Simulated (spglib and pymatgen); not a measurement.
# NdNiSb in P6₃/mmc

Space group P6₃/mmc (No. 194); a = 4.3403 Å, b = 4.3403 Å, c = 8.3486 Å, α = 90.00°, β = 90.00°, γ = 120.00°

```
atom  site  symmetry       x       y       z
----  ----  --------  ------  ------  ------
Nd      2a      -3m.  0.0000  0.0000  0.0000
Ni      2c      -6m2  0.3333  0.6667  0.2500
Sb      2d      -6m2  0.6667  0.3333  0.2500
```

**Question.** Expand the sites to the full conventional cell.

**Answer.** 6 atoms, in fractional coordinates:

```
atom       x       y       z
----  ------  ------  ------
Nd    0.0000  0.0000  0.0000
Nd    0.0000  0.0000  0.5000
Ni    0.3333  0.6667  0.2500
Ni    0.6667  0.3333  0.7500
Sb    0.3333  0.6667  0.7500
Sb    0.6667  0.3333  0.2500
```

Coordinates from mp-1025087 of the Materials Project (computed, not measured). (spglib and pymatgen; tolerance 0.01 Å.)
